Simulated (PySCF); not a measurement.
These are B3LYP-D3(BJ)/def2-TZVP // BP86-D3(BJ)/def2-SVP (PySCF) values and carry that method's errors. Gas-phase values, no solvent. One relaxed conformer stands for a flexible species; it need not be the lowest. B3LYP has the VWN-RPA correlation part, as in Gaussian. 

Reference species: [Sc(F)(NH2)2] (neutral, multiplicity 1).

- LUMO: -1.77 eV
- HOMO: -6.78 eV

Changed species: [Sc(F)2(NH2)] (1 of 3 F replaced by NH2; the reference has 2 of 3 F replaced by NH2).

Question: What does the change do to the LUMO and HOMO?

Answer: the LUMO decreases by 0.56 eV, to -2.33 eV; the HOMO falls by 0.54 eV, to -7.32 eV.
